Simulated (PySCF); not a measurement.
SMILES O=C(O)CCC#C, singlet, GFN2-xTB optimised geometry.

```
13

C      1.59     1.65     0.00
C      0.40     1.65     0.00
C     -1.05     1.62     0.03
C     -1.56     0.52     0.96
C     -1.29    -0.85     0.37
O     -1.42    -1.14    -0.78
O     -0.90    -1.72     1.31
H      2.64     1.66    -0.02
H     -1.42     1.44    -0.98
H     -1.42     2.59     0.37
H     -2.64     0.61     1.08
H     -1.09     0.58     1.95
H     -0.74    -2.59     0.91
```

Density from CAM-B3LYP/def2-TZVP (PySCF) at that geometry.

Minimum of the electron density along straight lines between bonded atoms, close to the bond critical point (lines longer than 1.1 times the sum of covalent radii, or with two minima, are not listed):

```
bond    length / Å  ρ at the minimum / e bohr⁻³  ∇²ρ there / e bohr⁻⁵  position (fraction from the first atom)
------  ----------  ---------------------------  --------------------  ---------------------------------------
C1–C2        1.196                        0.424                 -1.22                                     0.48
C2–C3        1.449                        0.279                 -0.79                                     0.54
C3–C4        1.534                        0.243                     ?                                     0.50
C4–C5        1.509                        0.264                 -0.71                                     0.47
C5–O6        1.201                        0.439                 -0.29                                     0.34
C5–O7        1.339                        0.314                 -0.70                                     0.34
C1–H8        1.049                        0.300                 -1.15                                     0.66
C3–H9        1.093                        0.281                 -0.98                                     0.65
C3–H10       1.093                        0.280                 -0.97                                     0.65
C4–H11       1.093                        0.278                 -0.96                                     0.64
C4–H12       1.090                        0.284                 -1.00                                     0.65
O7–H13       0.970                            ?                     ?                                     0.81
```

**Question.** What belongs in the gaps?

**Answer.** 
- C3–C4, ∇²ρ there / e bohr⁻⁵: -0.60
- O7–H13, ρ at the minimum / e bohr⁻³: 0.350
- O7–H13, ∇²ρ there / e bohr⁻⁵: -2.41
